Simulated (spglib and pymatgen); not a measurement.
Space group C2/c (No. 15); a = 15.2445 Å, b = 6.4262 Å, c = 7.0357 Å, α = γ = 90.00°, β = 98.03°

```csv
atom,site,symmetry,x,y,z
Sm,8f,1,0.1071,0.2077,0.5773
S,4e,2,0.0000,0.0655,0.2500
Cl,8f,1,0.4118,0.1061,0.0746
Cl,8f,1,0.2203,0.0799,0.3206
```

Question: Compute the powder pattern for Cu Kα radiation (λ = 1.54184 Å).

Answer: Simulated powder pattern, Cu Kα, λ = 1.54184 Å (kinematic, ideal powder, no thermal factors, no anomalous dispersion; the 30 strongest lines at most, above 1 %, up to 2θ = 90°):

```json
[
 {"2θ (°)": "11.72", "I/Imax (%)": "11", "hkl": "(200)"},
 {"2θ (°)": "14.98", "I/Imax (%)": "9.2", "hkl": "(110)"},
 {"2θ (°)": "20.22", "I/Imax (%)": "100", "hkl": "(111)"},
 {"2θ (°)": "23.58", "I/Imax (%)": "27", "hkl": "(400)"},
 {"2θ (°)": "24.60", "I/Imax (%)": "52", "hkl": "(-3 1 1)"},
 {"2θ (°)": "25.57", "I/Imax (%)": "7.5", "hkl": "(002)"},
 {"2θ (°)": "26.65", "I/Imax (%)": "21", "hkl": "(-2 0 2)"},
 {"2θ (°)": "27.09", "I/Imax (%)": "11", "hkl": "(311)"},
 {"2θ (°)": "27.76", "I/Imax (%)": "11", "hkl": "(020)"},
 {"2θ (°)": "32.24", "I/Imax (%)": "14", "hkl": "(-2 2 1)"},
 {"2θ (°)": "32.30", "I/Imax (%)": "7.0", "hkl": "(-3 1 2)"},
 {"2θ (°)": "33.57", "I/Imax (%)": "22", "hkl": "(221)"},
 {"2θ (°)": "35.69", "I/Imax (%)": "12", "hkl": "(600)"},
 {"2θ (°)": "36.16", "I/Imax (%)": "10", "hkl": "(312)"},
 {"2θ (°)": "36.74", "I/Imax (%)": "25", "hkl": "(420)"},
 {"2θ (°)": "36.82", "I/Imax (%)": "21", "hkl": "(511)"},
 {"2θ (°)": "37.50", "I/Imax (%)": "19", "hkl": "(402)"},
 {"2θ (°)": "37.86", "I/Imax (%)": "12", "hkl": "(-4 2 1)"},
 {"2θ (°)": "38.10", "I/Imax (%)": "10", "hkl": "(022)"},
 {"2θ (°)": "38.86", "I/Imax (%)": "20", "hkl": "(-2 2 2)"},
 {"2θ (°)": "40.97", "I/Imax (%)": "21", "hkl": "(-1 1 3)"},
 {"2θ (°)": "41.11", "I/Imax (%)": "10", "hkl": "(222)"},
 {"2θ (°)": "41.23", "I/Imax (%)": "19", "hkl": "(-6 0 2)"},
 {"2θ (°)": "42.60", "I/Imax (%)": "15", "hkl": "(113)"},
 {"2θ (°)": "44.50", "I/Imax (%)": "11", "hkl": "(-7 1 1)"},
 {"2θ (°)": "44.92", "I/Imax (%)": "8.6", "hkl": "(131)"},
 {"2θ (°)": "47.24", "I/Imax (%)": "14", "hkl": "(-3 3 1)"},
 {"2θ (°)": "48.01", "I/Imax (%)": "8.7", "hkl": "(711)"},
 {"2θ (°)": "48.11", "I/Imax (%)": "12", "hkl": "(-5 1 3)"},
 {"2θ (°)": "55.04", "I/Imax (%)": "11", "hkl": "(513)"}
]
```

Structure: Materials Project mp-29880, relaxed with DFT. (spglib and pymatgen; tolerance 0.01 Å.)
